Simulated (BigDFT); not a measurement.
Input and output of a relaxation of the atoms for Ag4, rhombus (Ag₄) (BigDFT).

Level of theory: PBE, Daubechies wavelet basis, HGH (Krack) norm-conserving potentials made for PBE, isolated boundary conditions (BigDFT).

```xyz
4

Ag    -1.4065     0.0000     0.0000
Ag     1.4065     0.0000     0.0000
Ag     0.0000     2.4361     0.0000
Ag     0.0000    -2.4361     0.0000
```

Reference input (self-consistent single point, DFT, PBE, Daubechies wavelet basis, HGH (Krack) norm-conserving potentials made for PBE, isolated boundary conditions): basis = Daubechies wavelets; dft.hgrids = 0.405 bohr; dft.rmult = 5 8; dft.ixc = 11; potentials = built-in HGH-K PBE; boundary_conditions = free; dft.gnrm_cv = 1e-04; dft.itermax = 80; dft.idsx = 6; dft.nrepmax = 3. This run's input differs from it in these lines:

```diff
@@ -9,2 +9,7 @@
   nrepmax: 3
+geopt:
+  method: FIRE
+  ncount_cluster_x: 60
+  forcemax: 5.8e-04
+  frac_fluct: 0.0
 posinp:
```

Output (repeated stretches shortened):

```
  #------------------------------------------------------------------- Self-Consistent Cycle
 Ground State Optimization:
 - Hamiltonian Optimization: &itrp001
   - Subspace Optimization: &itrep001-01
       Wavefunctions Iterations:
 iter:  1, EKS: -1.47835032810918108E+02, gnrm:  6.41E-02, D:  2.25E-03,
 iter:  2, EKS: -1.47886427217154051E+02, gnrm:  3.68E-02, D: -5.14E-02,
 iter:  3, EKS: -1.47904661749276698E+02, gnrm:  1.51E-02, D: -1.82E-02,
 iter:  4, EKS: -1.47913903040396121E+02, gnrm:  1.09E-02, D: -9.24E-03,
 iter:  5, EKS: -1.47915340379309640E+02, gnrm:  4.70E-03, D: -1.44E-03,
 iter:  6, EKS: -1.47915884905641036E+02, gnrm:  2.73E-03, D: -5.45E-04,
 iter:  7, EKS: -1.47916157889553716E+02, gnrm:  1.65E-03, D: -2.73E-04,
 iter:  8, EKS: -1.47916224755263016E+02, gnrm:  9.14E-04, D: -6.69E-05,
 iter:  9, EKS: -1.47916250678754096E+02, gnrm:  5.12E-04, D: -2.59E-05,
 iter:  10, EKS: -1.47916261170040627E+02, gnrm:  3.08E-04, D: -1.05E-05,
 iter:  11, EKS: -1.47916264142134935E+02, gnrm:  1.94E-04, D: -2.97E-06,
 iter:  12, EKS: -1.47916265533906056E+02, gnrm:  1.25E-04, D: -1.39E-06,
 iter:  13, EKS: -1.47916266063536710E+02, gnrm:  8.10E-05, D: -5.30E-07,
       -  &FINAL001  { #---------------------------------------------------------- iter: 14
 iter:  14, EKS: -1.47916266266713507E+02, gnrm:  8.10E-05, D: -2.03E-07,  #FINAL
        #Eigenvalues and New Occupation Numbers
       Orbitals: [
   [... 19 lines left out ...]
 Last Iteration                        : *FINAL001
  #---------------------------------------------------------------------- Forces Calculation
 Total electronic charge               :  43.999999921509
 BigDFT infocode                       :  0
 Clean forces norm (Ha/Bohr): {maxval:  1.698610195766E-02, fnrm2:  6.984587417389E-04}
  #-------------------------------------------------------------------- Atomic Forces (Ha/Bohr)
 Atomic Forces (Ha/Bohr):
 -  {Ag: [ 1.698608578000E-02,  2.342712846522E-05,  8.718763109920E-07]} # 0001
 -  {Ag: [-1.698531839501E-02, -9.191185090607E-06,  8.718763109920E-07]} # 0002
   [... lines left out ...]
 Energy (Hartree)                      : -1.47916266266713507E+02
 BigDFT infocode                       :  0
 Energy (Hartree)                      : -1.47916474482487189E+02
 BigDFT infocode                       :  0
 Energy (Hartree)                      : -1.47917069920235690E+02
 BigDFT infocode                       :  0
 Energy (Hartree)                      : -1.47917979033784860E+02
 BigDFT infocode                       :  0
 Energy (Hartree)                      : -1.47920329348183770E+02
 BigDFT infocode                       :  0
   [... lines left out ...]
 Iterations when FIRE converged        :  31
 End of minimization using             : FIRE
  #-------------------- This program used features described in the following reference papers.
  #----------------------- Bibtex version of the citations can be found in file "citations.bib"
 Citations:
   Bitzek2006:
     JOURNAL_REF:
       Phys. Rev. Lett. 97, 170201 (2006)
     DESCRIPTION:
       FIRE, a damped MD minimizer
```

The run converged. 

Summary of the result:
* **Total energy**: -4025.1172 eV
* **Largest force (vector length)**: 0.004 eV/Å
* **Highest occupied level**: -4.40 eV

The grid can part forces that symmetry would make equal. A coarse multiplier of 5 or less cuts the tails of heavy atoms' orbitals, which raises levels.

Cost on one core: around 12 core-minutes (rough).
